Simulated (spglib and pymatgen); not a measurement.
RbNdTe₂: trigonal, a = 4.6439 Å, b = 4.6439 Å, c = 25.5718 Å, α = 90.00°, β = 90.00°, γ = 120.00°.

Task: Give the spacings of the planes (113) and (210) and the angle between them.

Result: d(113) = 2.240 Å, d(210) = 1.520 Å, angle between normals 18.7°; both lie in the zone [-3 6 -1].

Task: Give the spacings of the planes (-1 1 1) and (320) and the angle between them.

Result: d(-1 1 1) = 3.973 Å, d(320) = 0.923 Å, angle between normals 96.5°; both lie in the zone [-2 3 -5].

Task: Give the spacings of the planes (3 2 -1) and (-2 2 1) and the angle between them.

Result: d(3 2 -1) = 0.922 Å, d(-2 2 1) = 2.005 Å, angle between normals 96.7°; both lie in the zone [4 -1 10].

Structure: Materials Project mp-5808, relaxed with DFT. By spglib and pymatgen, symprec 0.01 Å.
